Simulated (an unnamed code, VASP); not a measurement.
# HfTeSe (1T-HfSeTe monolayer): VASP beside the unnamed code

One calculation is typed for both programs; each brings its own data sets. How far apart do they land? Of the first pair: The structure shown is the start of the unnamed-code relaxation below; VASP solves that cell, so the two are compared at the walk's first step.

Method: plane waves, with VASP 6.6.1 beside it; PBE, in the unnamed code.

### Step 1. The starting structure

The cell holds 3 atoms: 1 Te, 1 Hf and 1 Se. Its edges and angles: a = 3.865 Å, b = 3.865 Å, c = 31.101 Å, α = 90.0°, β = 90.0°, γ = 120.0°. Vacuum lies along c. The height across the vacuum is the one that the program set for its solve, not the one typed.

### Step 2. The unnamed code: relaxation, PBE

The unnamed code runs on its default PAW (the set named soft_2) files.

The two programs are compared at the cell with which this relaxation starts, whose forces are those of its first step.

Input file input.yaml:

```yaml
crystal:
  lattice:
    - [3.865, 0.0, 0.0]
    - [-1.9325, 3.3471881856, 0.0]
    - [0.0, 0.0, 17.6505786945]
  atoms:
    - { symbol: Te, position: [0.6666666667, 0.3333333333, 0.3965875636] }
    - { symbol: Hf, position: [0.0, 0.0, 0.5080593062] }
    - { symbol: Se, position: [0.3333333333, 0.6666666667, 0.6034124364] }
  periodic: [true, true, false]
kpoints:
  mp_grid: { grid: [9, 9, 1] }
hamiltonian:
  xc: pbe
scf:
  occupations: { method: fermi_dirac, width: 0.05 }
relax:
  f_tol: 0.01
  max_steps: 90
  cell: {}
```

Run with:

```bash
$ dft run input.yaml --threads 4 --pin off --max-ram 8192MiB --backend cpu --events-out ev --progress --plain --runs-dir out
```

Numbers of over 12 decimals in the logs are rounded to 6 here.

The program printed:

```text
Warning: crystal.periodic: the lattice vector that does not repeat stood 0.000° off the slab's normal, 17.651 Å along it as the deck builds it. The run solves the slab on a vector along the normal, 31.101 Å long, with every atom where it was (on the deck's vector they left 14.00 Å outside them, and the widest stretch free of ions among them is 1.97 Å). A fractional position that the run reports is one of the run's ce [...]
crystal.periodic: the lattice vector that does not repeat stood 0.000° off the slab's normal, 17.651 Å along it as the deck builds it. The run solves the slab on a vector along the normal, 31.101 Å long, with every atom where it was (on the deck's vector they left 14.00 Å outside them, and the widest stretch free of ions among them is 1.97 Å). A fractional position that the run reports is one of the run's cell, which [...]
Engine: dft, x86_64-unknown-linux-gnu
Pseudopotentials: kind: paw
Pseudopotential: Te, paw, valence charge 16, recommended cutoff 420 eV (normal), Te.paw
Pseudopotential: Hf, paw, valence charge 26, recommended cutoff 420 eV (normal), Hf.paw
Pseudopotential: Se, paw, valence charge 16, recommended cutoff 420 eV (normal), Se.paw
Functional definition: PBE
  parameter kappa = 0.804
  parameter beta = 0.066725
  exchange = pbe_x(kappa = kappa, mu = beta*pi^2/3)
  correlation = pbe_c(beta = beta)
Crystal: 3 atoms, lattice volume = 402.352 Å³
Basis set: ecut = 420 eV, 7891 PW (Γ), exchange–correlation on 54×54×432 points (8 copies of the dense FFT grid, shifted against one another)
Bands: 35, of which v1, the nominal top of the filled ones, is band 29 counted from 1 (28 counted from 0)
Symmetry: 6 space group operations
Space group: P3m1 (ITA 156), of the structure as read, at distance tolerance 7.4e-5 Å
k-points: 12 of 81 (time reversal used)
Non-local potential: Te, projectors of the file, l = 0: 2, l = 1: 2, l = 2: 2, l = 3: 2
Non-local potential: Hf, projectors of the file, l = 0: 3, l = 1: 2, l = 2: 2, l = 3: 3
Non-local potential: Se, projectors of the file, l = 0: 2, l = 1: 2, l = 2: 3, l = 3: 1
PAW form: soft (Blöchl's): semilocal exchange-correlation on the pseudo side does not see the compensation charge
PAW one-centre angular grid: Te, 590 points (default); XC on 64 Gauss nodes
PAW one-centre angular grid: Hf, 590 points (default); XC on 64 Gauss nodes
PAW one-centre angular grid: Se, 590 points (default); XC on 64 Gauss nodes
Initial density: superposition of atomic densities (neutral atoms: chi_scale 0, normalization atom), corrected by the library's trained network
Initial wavefunctions: pseudopotential atomic-orbital guess
Functional: x = pbe(κ = 0.804, μ = 0.219515), c = pbe(β = 0.066725)
SCF iter   1: F=—  HF=-28173.419567 eV  |F-HF|=—  |Δ(HF+E_count)|=         —  Δρ=1.58e-3  dr2=1.71e-1  ethr=1.77e-3  ⟨swp⟩=13.3  Hψ=2362  notcnv=0  defer=1
[...]
SCF iter   2: F=—  HF=-28173.665033 eV  |F-HF|=—  |Δ(HF+E_count)|=   1.64e-3  Δρ=3.93e-3  dr2=3.03e-1  ethr=4.56e-4  ⟨swp⟩=5.0  Hψ=894  notcnv=0  defer=1
SCF iter   3: F=—  HF=-28173.620026 eV  |F-HF|=—  |Δ(HF+E_count)|=   4.50e-2  Δρ=9.10e-4  dr2=2.47e-2  ethr=4.56e-4  ⟨swp⟩=4.1  Hψ=743  notcnv=0  defer=5
SCF iter   4: F=—  HF=-28173.616143 eV  |F-HF|=—  |Δ(HF+E_count)|=   3.88e-3  Δρ=2.95e-4  dr2=3.58e-4  ethr=4.26e-5  ⟨swp⟩=2.8  Hψ=744  notcnv=0  defer=8
SCF iter   5: F=—  HF=-28173.616534 eV  |F-HF|=—  |Δ(HF+E_count)|=   3.91e-4  Δρ=1.71e-4  dr2=1.11e-4  ethr=6.17e-7  ⟨swp⟩=3.2  Hψ=926  notcnv=0  defer=8
SCF iter   6: F=—  HF=-28173.616583 eV  |F-HF|=—  |Δ(HF+E_count)|=   4.94e-5  Δρ=5.61e-5  dr2=1.39e-5  ethr=1.91e-7  ⟨swp⟩=2.8  Hψ=833  notcnv=0  defer=8
SCF iter   7: F=—  HF=-28173.616593 eV  |F-HF|=—  |Δ(HF+E_count)|=   9.50e-6  Δρ=2.16e-5  dr2=1.63e-6  ethr=2.40e-8  ⟨swp⟩=3.2  Hψ=898  notcnv=0  defer=8
SCF iter   8: F=-28173.616593 eV  HF=-28173.616593 eV  |F-HF|=7.03e-8  |Δ(HF+E_count)|=   4.11e-7  Δρ=7.61e-6  dr2=1.60e-7  ethr=5.17e-10  ⟨swp⟩=7.4  Hψ=2089  notcnv=0
SCF 2 converged in 8 iterations: F = -28173.616593 eV  dr2 = 1.60e-7
relax step   2: F+E_penalty+E_count = -28173.61659315 eV  Δ(F+E_penalty+E_count) = -2.104e-1 eV  max|allowed force component| = 3.594e-1 eV/Å  Δτ_max = 0.1949 Å  P = +0.761 N/m  Ω = 400.434 Å³  energy of the carried Pulay correction = +5.921e-5 eV  fix = [c, alpha, beta]  reactions: c +0.000 N/m  (8 SCF iters, dr2 threshold 3.00e-7 eV, accepted)
[...]
relax step   3: F+E_penalty+E_count = -28173.62513869 eV  Δ(F+E_penalty+E_count) = -8.546e-3 eV  max|allowed force component| = 3.339e-2 eV/Å  Δτ_max = 0.0286 Å  P = -0.055 N/m  Ω = 402.967 Å³  energy of the carried Pulay correction = -1.892e-5 eV  fix = [c, alpha, beta]  reactions: c -0.000 N/m  (6 SCF iters, dr2 threshold 3.00e-7 eV, accepted)
[...]
relax step   4: F+E_penalty+E_count = -28173.62523443 eV  Δ(F+E_penalty+E_count) = -9.574e-5 eV  max|allowed force component| = 3.881e-3 eV/Å  Δτ_max = 0.0032 Å  P = +0.000 N/m  Ω = 403.037 Å³  energy of the carried Pulay correction = -2.108e-5 eV  fix = [c, alpha, beta]  reactions: c +0.000 N/m  (5 SCF iters, dr2 threshold 6.97e-8 eV, accepted)
[...]
relax step   5: F+E_penalty+E_count = -28173.62525785 eV  Δ(F+E_penalty+E_count) = -2.342e-5 eV  max|allowed force component| = 3.891e-3 eV/Å  Δτ_max = 0.0000 Å  P = +0.002 N/m  Ω = 403.037 Å³  fix = [c, alpha, beta]  reactions: c +0.000 N/m  stress off target by 2.16e-3 N/m on what of the cell is left free  SCF on the basis re-selected at this cell (its energy is not comparable with the rows above)  (7 SCF iters)
basis re-selected at this cell: Δ(F+E_penalty+E_count) = -2.342e-5 eV, ΔP = +0.002 N/m vs the last step (what re-selecting the basis moved, of the pressure what is left beyond the Pulay correction that the steps carried, after the strain that the cell walked since its last selection, with what the two solves' SCF thresholds leave and, on support functions, any second-order correction that the steps lacked; it is no m [...]
SCF converged after 7 iterations
Free energy (F): -28173.625258 eV
Harris-Foulkes:  -28173.625258 eV  (|F-HF|=1.22e-9)
Internal energy: -28173.619201 eV  (E = F + TS)
E sigma→0 (E₀):  -28173.622230 eV
Entropy (-TS):   -0.006057 eV (-2.019 meV/atom)
Fermi energy:    -4.756495 eV
--- Per-component energies (eV) ---
  E_band       = -1697.324483
  E_kinetic    = 718.969337
  E_local      = -156181.102806  (includes V_loc(G=0)·N_el)
  E_nonlocal   = -2150.629119
  E_hartree    = 77558.695186
  E_xc         = -527.618094
  E_vxc        = -467.262695  (∫ρ·V_xc dr)
  E_paw        = -13499.809209  (= ΣΔE_a)
  E_vpaw       = 1265.311061  (= ΣTr[D̂ρ^β])
  E_aug_tail   = -0.000777  (compensation charges beyond the density's cutoff)
  E_ewald      = 65907.876282
  E_smearing   = -0.006057  (= −TS)
  E_closure    = -0.000000  (closes the sum)
  Σ components = -28173.625258   (vs F -28173.625258, Δ=0.00e0)
--- Forces (eV/Å), atoms counted from 1 ---
  atom   1  Te     0.00000000    -0.00000000     0.00389081
  atom   2  Hf    -0.00000000     0.00000000    -0.00355943
  atom   3  Se     0.00000000     0.00000000    -0.00033136
  max |Σ_I F_I| component: 1.16e-8 eV/Å
--- 2D stress c σ (N/m, compression-positive) ---
        0.002158      -0.000000       0.000000
       -0.000000       0.002158       0.000000
        0.000000       0.000000       0.000000
  P = ½ c Tr σ = 0.0022 N/m
--- Relaxed structure (4 steps of the walk, 4 accepted, 1 SCFs on fresh bases) ---
  F+E_penalty+E_count = -28173.62525785 eV   max|allowed force component| = 3.891e-3 eV/Å   (the final SCF, on the basis selected at the relaxed cell)
  cell:  # Å, volume = 403.0370 Å³
    - [3.868289, -2.4341444049607852e-19, 0]
    - [-1.934144, 3.350036, 0]
    - [0, 0, 31.101157]
  atoms:
    - { symbol: Te, position: [0.666667, 0.333333, 0.229467] }
    - { symbol: Hf, position: [3.138551458419236e-19, 0, 0.289389] }
    - { symbol: Se, position: [0.333333, 0.666667, 0.337001] }
```

The job ended after 11 s (4 threads of AMD EPYC 9R14 (Zen 4), shared host; peak memory 0.86 GiB).

### Step 3. VASP: single point, PBE, start cell, pair 1

The same cell, functional, mesh and smearing now go to VASP, with its own data sets.

Lines of VASP's logs that name or quote its potential files are left out.

Input file INCAR:

```
SYSTEM = HfTeSe
PREC = Accurate
ENCUT = 400
EDIFF = 1E-06
NELM = 120
ISMEAR = -1
SIGMA = 0.05
LREAL = .FALSE.
ALGO = Normal
GGA = PE
NBANDS = 17
LASPH = .TRUE.
LORBIT = 11
LWAVE = .FALSE.
LCHARG = .FALSE.
ISIF = 2
LDIPOL = .TRUE.
IDIPOL = 3
DIPOL = 0.5 0.5 0.285
LVHAR = .TRUE.
GGA_COMPAT = .FALSE.
NELMDL = -8
```

Input file POSCAR:

```
HfTeSe
1.0
    3.8650000000      0.0000000000      0.0000000000
   -1.9325000000      3.3471880000      0.0000000000
    0.0000000000      0.0000000000     31.1011570000
Te Hf Se
1 1 1
Direct
    0.6666666169      0.3333332337      0.2250720126
    0.0000000000      0.0000000000      0.2883346430
    0.3333333831      0.6666667663      0.3424496073
```

Input file KPOINTS:

```
Automatic mesh
0
Gamma
9 9 1
0 0 0
```

Potentials, in the order of the species: Te, Hf_pv and Se (PBE family, release 64).

Run with:

```bash
$ mpirun -np 1 vasp_std
```

The program printed:

```text
[banner, memory and clock lines left out]
running    1 mpi-ranks, on    1 nodes
 distrk:  each k-point on    1 cores,    1 groups
 distr:  one band on    1 cores,    1 groups

 POSCAR found type information on POSCAR TeHfSe
 POSCAR found :  3 types and       3 ions
 LDA part: xc-table for (Slater+PW92), standard interpolation
 POSCAR, INCAR and KPOINTS ok, starting setup
 FFT: planning ... GRIDC
 FFT: planning ... GRID_SOFT
 FFT: planning ... GRID
 WAVECAR not read
 entering main loop
       N       E                     dE             d eps       ncg     rms          rms(c)
DAV:   1     0.863309993422E+02    0.86331E+02   -0.79551E+03   536   0.728E+02
DAV:   2    -0.113432457734E+02   -0.97674E+02   -0.95456E+02   567   0.141E+02
DAV:   3    -0.208405622111E+02   -0.94973E+01   -0.94527E+01   599   0.438E+01
DAV:   4    -0.210060290168E+02   -0.16547E+00   -0.16519E+00   653   0.687E+00
DAV:   5    -0.210079919937E+02   -0.19630E-02   -0.19621E-02   615   0.637E-01
DAV:   6    -0.210080356636E+02   -0.43670E-04   -0.43661E-04   656   0.819E-02
DAV:   7    -0.210080362591E+02   -0.59548E-06   -0.59573E-06   607   0.892E-03
DAV:   8    -0.210080362682E+02   -0.90679E-08   -0.89310E-08   488   0.113E-03    0.367E+01
DAV:   9    -0.197049505625E+02    0.13031E+01   -0.45074E+00   447   0.917E+00    0.289E+01
DAV:  10    -0.198693625764E+02   -0.16441E+00   -0.38374E+00   546   0.888E+00    0.139E+01
DAV:  11    -0.195847239203E+02    0.28464E+00   -0.13414E+00   515   0.512E+00    0.115E+00
DAV:  12    -0.195827615144E+02    0.19624E-02   -0.10093E-01   523   0.148E+00    0.146E+00
DAV:  13    -0.195820985199E+02    0.66299E-03   -0.75688E-03   539   0.486E-01    0.463E-01
DAV:  14    -0.195818285953E+02    0.26992E-03   -0.49294E-04   590   0.119E-01    0.172E-01
[...]
DAV:  20    -0.195820708872E+02   -0.72556E-04   -0.89275E-06   531   0.869E-03    0.445E-03
DAV:  21    -0.195820951696E+02   -0.24282E-04   -0.60260E-07   486   0.288E-03    0.419E-03
DAV:  22    -0.195821231993E+02   -0.28030E-04   -0.72763E-07   435   0.262E-03    0.202E-03
DAV:  23    -0.195821329038E+02   -0.97045E-05   -0.11918E-07   437   0.111E-03    0.165E-03
DAV:  24    -0.195821373369E+02   -0.44332E-05   -0.27254E-07   419   0.118E-03    0.831E-04
DAV:  25    -0.195821417933E+02   -0.44563E-05   -0.13838E-07   383   0.935E-04    0.718E-04
DAV:  26    -0.195821434620E+02   -0.16687E-05   -0.26859E-08   383   0.439E-04    0.170E-04
DAV:  27    -0.195821440100E+02   -0.54806E-06   -0.36166E-09   314   0.185E-04
   1 F= -.19582144E+02 E0= -.19578085E+02  d E =-.811730E-02
```

(Part 1 of 2 ends here.)

[Lines on the potential files, build, host, timing and source positions are cut from VASP's logs without a mark.]

[Logs are printed without paths, hosts, clocks, repeated set-up lines and the standing remarks that a program may print on its own settings, such as how far it seeks lower states.]

[Hosts, paths, dates, database ids (printed as entryN), source tags and the programs' standing remarks are cut or masked in the printed files.]

[VASP runs that did not converge can be left out without a line of their own.]
